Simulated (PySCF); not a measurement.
Positional isomers: butadiene amino+boryl. All species are isolated molecules in the gas phase. One relaxed conformer stands for each flexible species; it need not be the lowest. Strings in code marks are SMILES.

Level of theory: PBE0-D4/def2-TZVP (PySCF). All candidates: neutral, multiplicity 1. Delta-SCF ions had no search for a lower state. Excitations are Tamm–Dancoff values on a coarser integration grid. The basis has no diffuse functions, so Rydberg states are missing or too high.

| Item | Result |
|---|---|
| T1 excitation (TDA) | 2.18 eV |
| LUMO | -1.78 eV |
| vertical ionisation energy (Delta-SCF) | 7.77 eV |

**Question.** Say which member has these values.
A) `BC(=C)/C=C/N`
B) `B/C(C=C)=C\N`
C) `B/C=C\C=C/N`
D) `B/C=C(/N)C=C`

**Answer.** C, `B/C=C\C=C/N`. The others give `B/C(C=C)=C\N`: 2.42 eV, -1.42 eV, 7.62 eV; `BC(=C)/C=C/N`: 2.21 eV, -1.66 eV, 7.55 eV; `B/C=C(/N)C=C`: 2.69 eV, -1.73 eV, 8.39 eV
